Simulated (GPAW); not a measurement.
# KScS2: optical spectrum from first principles, part 2 of 2

Wanted: where KScS2 starts to absorb, how strongly, and its refractive index.

GPAW 26.7.0; DFT, LDA, plane-wave PAW (GPAW data sets), scalar-relativistic, RPA, optical limit.

So far. Step 2 (Ground state): There is a gap, 1.61 eV on this mesh (points off the mesh can give less), so no carriers' term is needed.

## (4) Dielectric function, RPA (continued)

The Re ε by photon energy:

| photon energy (eV) | E ∥ x | E ∥ z |
| --- | --- | --- |
| 0 | 6.18 | 4.25 |
| 1 | 6.52 | 4.35 |
| 2 | 8.38 | 4.79 |
| 3 | 5.43 | 5.15 |
| 4 | 6.06 | 5.21 |
| 5 | 2.60 | 4.97 |
| 6 | 0.373 | 4.17 |
| 7 | 1.01 | 2.85 |
| 8 | -0.400 | 1.04 |
| 9 | 0.371 | -0.216 |
| 10 | 0.0323 | 0.0747 |
| 11 | 0.384 | 0.339 |
| 12 | 0.510 | 0.273 |
| 13 | 0.291 | 0.995 |
| 14 | 0.258 | 0.0678 |
| 15 | 0.151 | 0.297 |
| 16 | 0.442 | 0.174 |
| 17 | 0.676 | 0.359 |
| 18 | 0.656 | 0.344 |
| 19 | 0.365 | 0.363 |

The loss function −Im 1/ε at q → 0 has structure finer than the step of the table below, so its rows give means over 0.5 eV, whole bins alone (the curve runs from 0 to 19.9 eV). Peaks (eV: height): E ∥ x 14.96: 1.33, 19.33: 1.24; E ∥ z 12.59: 0.680, 18.27: 1.10, 19.33: 1.18.

Values under the direct gap are tails of Lorentzian lines. Table of loss function −Im 1/ε at q → 0 by energy loss; means over each step:

```
energy loss (eV)    E ∥ x    E ∥ z
             0.5   8.3e-4   5.5e-4
             1.0  0.00182  0.00118
             1.5  0.00326  0.00203
             2.0  0.00698  0.00377
             2.5   0.0335   0.0161
             3.0   0.0916   0.0531
             3.5    0.127   0.0599
             4.0   0.0799   0.0477
             4.5   0.0995   0.0787
             5.0    0.136   0.0852
             5.5    0.154   0.0921
             6.0    0.175    0.113
             6.5    0.300    0.129
             7.0    0.309    0.160
             7.5    0.268    0.139
             8.0    0.336    0.181
             8.5    0.436    0.212
             9.0    0.414    0.299
             9.5    0.453    0.382
            10.0    0.492    0.464
            10.5    0.590    0.515
            11.0    0.571    0.523
            11.5    0.594    0.557
            12.0    0.599    0.621
            12.5    0.593    0.660
            13.0    0.670    0.492
            13.5    0.727    0.464
            14.0    0.805    0.544
            14.5    0.891    0.769
            15.0     1.24    0.819
            15.5     1.13    0.775
            16.0     1.04    0.862
            16.5    0.843    0.956
            17.0    0.759    0.914
            17.5    0.814    0.982
            18.0    0.764     1.06
            18.5    0.770    0.978
            19.0    0.984     1.01
            19.5     1.22     1.11
```

The refractive index n and extinction k by photon energy:

```csv
photon energy (eV),"n, E ∥ x","k, E ∥ x","n, E ∥ z","k, E ∥ z"
0,2.49,0,2.06,0
1,2.55,0.0150,2.09,0.00529
2,2.90,0.0774,2.19,0.0188
3,2.67,1.31,2.30,0.390
4,2.58,0.765,2.30,0.294
5,2.10,1.35,2.30,0.583
6,1.75,1.64,2.22,0.876
7,1.40,0.983,1.99,1.06
8,1.16,1.32,1.79,1.47
9,1.18,1.01,1.25,1.33
10,1.02,1.01,1.06,1.02
11,1.02,0.809,1.05,0.871
12,1.02,0.729,0.965,0.811
13,0.934,0.762,1.17,0.608
14,0.850,0.682,0.995,0.961
15,0.668,0.543,0.843,0.644
16,0.784,0.417,0.824,0.711
17,0.923,0.419,0.835,0.582
18,0.917,0.430,0.779,0.513
19,0.813,0.545,0.803,0.531
```

Values under the direct gap are tails of Lorentzian lines. Table of Im ε, E ∥ x by photon energy; read off at these points:

| photon energy (eV) | without local fields | with local fields |
| --- | --- | --- |
| 0.00 | 0 | 0 |
| 0.50 | 0.0385 | 0.0325 |
| 1.00 | 0.0912 | 0.0766 |
| 1.50 | 0.194 | 0.161 |
| 2.00 | 0.553 | 0.449 |
| 2.50 | 5.57 | 4.35 |
| 2.74 | 9.14 | 7.38 |
| 2.78 | 9.09 | 7.44 |
| 3.00 | 8.33 | 6.99 |
| 3.50 | 4.45 | 4.17 |
| 4.00 | 4.43 | 3.95 |
| 4.50 | 7.99 | 7.00 |
| 5.00 | 6.31 | 5.69 |
| 5.50 | 6.14 | 5.90 |
| 6.00 | 5.83 | 5.77 |
| 6.50 | 3.26 | 3.00 |
| 7.00 | 3.03 | 2.76 |
| 7.44 | 4.28 | 3.83 |
| 7.50 | 4.26 | 3.80 |
| 8.00 | 3.49 | 3.06 |
| 8.50 | 2.66 | 2.12 |
| 9.00 | 3.34 | 2.39 |
| 9.09 | 3.38 | 2.39 |
| 9.50 | 3.01 | 2.10 |
| 10.00 | 2.51 | 2.05 |
| 10.50 | 2.04 | 1.66 |
| 11.00 | 2.24 | 1.65 |
| 11.50 | 2.06 | 1.63 |
| 12.00 | 2.02 | 1.49 |
| 12.50 | 1.83 | 1.64 |
| 13.00 | 1.60 | 1.42 |
| 13.50 | 1.22 | 1.38 |
| 14.00 | 1.03 | 1.16 |
| 14.50 | 0.817 | 1.14 |
| 15.00 | 0.667 | 0.724 |
| 15.50 | 0.649 | 0.726 |
| 16.00 | 0.565 | 0.654 |
| 16.50 | 0.665 | 0.675 |
| 17.00 | 0.728 | 0.774 |
| 17.50 | 0.811 | 0.769 |
| 18.00 | 0.993 | 0.790 |
| 18.50 | 0.974 | 0.890 |
| 19.00 | 0.744 | 0.887 |
| 19.50 | 0.609 | 0.617 |

Optical constants at common wavelengths, from n + ik = √ε:

| wavelength (nm) | n x | k x | R (%) x | 1/α x | n z | k z | R (%) z | 1/α z |
| --- | --- | --- | --- | --- | --- | --- | --- | --- |
| 1550 | 2.53 | 0.011 | 18.8 | 11 µm | 2.08 | 0.004 | 12.2 | 30 µm |
| 1064 | 2.58 | 0.019 | 19.5 | 4.5 µm | 2.10 | 0.006 | 12.5 | 13 µm |
| 800 | 2.68 | 0.033 | 20.8 | 2.0 µm | 2.13 | 0.010 | 13.0 | 6.3 µm |
| 365 | 2.22 | 1.120 | 23.6 | 26 nm | 2.24 | 0.359 | 15.7 | 81 nm |
| 308 | 2.59 | 0.792 | 23.4 | 31 nm | 2.31 | 0.301 | 16.3 | 82 nm |
| 248 | 2.10 | 1.352 | 26.6 | 15 nm | 2.30 | 0.583 | 18.1 | 34 nm |
| 193 | 1.16 | 1.463 | 31.7 | 10 nm | 2.21 | 0.920 | 20.7 | 17 nm |

Below the direct gap, k and the depth come from the tails of the Lorentzian lines, not from transitions.

Rows near the edge hang on the gap, which this functional as a rule makes too small, and phonon-assisted absorption is left out.

## (5) Outcome

```
electronic dielectric constant ε∞, mean over x, y and z (by symmetry where fewer were run) (RPA) : 5.54
main peak of Im epsilon, first axis                                                              : 2.77 eV
```

In words: At this level (LDA, RPA) KScS2 has a mean ε∞ = 5.54 and n = 2.53 at 1550 nm (E ∥ x), and Im ε peaks at 2.8 eV (E ∥ x). On the mesh the gap is 1.57 eV and the least direct gap 2.32 eV, so on this mesh the band edges lie at different points. Local fields change the static value along x from 6.91 to 6.18 (-11 %). Distinct maxima of Im ε, read by a parabola through the highest points, lie at 2.77 eV (7.4), 4.49 eV (7.0), 5.27 eV (6.4) and 5.76 eV (6.0) for E ∥ x. The static values by axis are 6.18 (x), 4.25 (z). Excitons and phonon-assisted transitions are missing; LDA gaps are as a rule too small, which pulls the onset down and ε∞ up. The sum runs over mesh points, so small or evenly spaced maxima can still be ripples of the mesh. In this version of GPAW the matrix elements of the optical limit are incomplete, which can lower ε − 1 by up to a tenth where first-row anions or d states rule, and shift it by more in d metals.

Measured cost of this study's runs, whether or not they are used above (GPAW, LDA, KScS2, 4 atoms, cutoff 400 eV), all on 1 thread of Arm Neoverse V1, shared host:

| run | k-mesh | local-field cutoff | wall time |
| --- | --- | --- | --- |
| SCF | 7×7×7 | – | 1.8 min |
| states at fixed density | 10×10×10 | – | 19 min |
| dielectric function | 10×10×10 | 30 eV | 3.1 min |

Each time is that of one step. Some steps read the files of earlier runs, which need not all be listed here.

[Machine, clock and banner lines and Python warnings are left out of the logs.]

[Logs are printed without paths, hosts, clocks, repeated set-up lines and the standing remarks that a program may print on its own settings, such as how far it seeks lower states.]

[Hosts, paths, dates, database ids (printed as entryN), source tags and the programs' standing remarks are cut or masked in the printed files.]
